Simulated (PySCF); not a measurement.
Gas-phase reaction: SnF₂ + 2 IBr → SnI₂ + Br₂ + 2 F

Energies from PySCF (xtb for GFN2), thermal terms from the rigid-rotor harmonic-oscillator model, ideal gas at 1 bar. † marks an energy on the PBE0/def2-TZVP geometry and frequencies; other levels use their own. CCSD(T) freezes the core. Open shells (unrestricted): F (multiplicity 2, electronic degeneracy 6); the rest are closed-shell singlets. GFN2 has no spin-polarisation term. Spin-orbit splitting is ignored; it lowers the true energy and changes the entropy of F. I, Sn: scalar-relativistic def2 core potential, no spin-orbit coupling. Br: all electrons, no relativistic terms. CCSD(T) isn't extrapolated to the basis-set limit; its ΔH°(298 K) is 524.0 kJ in def2-SVP and 588.1 kJ in def2-TZVPP. The harmonic model lacks anharmonicity and excited electronic states, which grow with temperature; levels with a mode under 35 cm⁻¹ are left out. Soft modes under 120 cm⁻¹ make the harmonic entropy rough for SnI₂.

ΔH° and ΔS° at 298 K: BLYP/def2-TZVP† 653 kJ, 112 J/K; CCSD(T)/def2-TZVPP† 588 kJ, 112 J/K; GFN2-xTB 539 kJ, 101 J/K; HF/def2-TZVP† 341 kJ, 112 J/K; M06-2X/def2-TZVP† 612 kJ, 112 J/K.

**Question.** With the heat capacities included, give log10 K (1 bar) at 500, 600, 800, 1200, 2500 K from BLYP/def2-TZVP†, CCSD(T)/def2-TZVPP†, GFN2-xTB, HF/def2-TZVP†, M06-2X/def2-TZVP†.

**Answer.** 
```
T (K)  BLYP/def2-TZVP†  CCSD(T)/def2-TZVPP†  GFN2-xTB  HF/def2-TZVP†  M06-2X/def2-TZVP†
-----  ---------------  -------------------  --------  -------------  -----------------
500              -62.2                -55.5     -51.0          -29.7              -58.0
600              -50.8                -45.2     -41.6          -23.7              -47.3
800              -36.6                -32.4     -29.8          -16.2              -33.9
1200             -22.3                -19.5     -18.0           -8.7              -20.5
2500              -7.3                 -6.0      -5.6           -0.8               -6.4
```
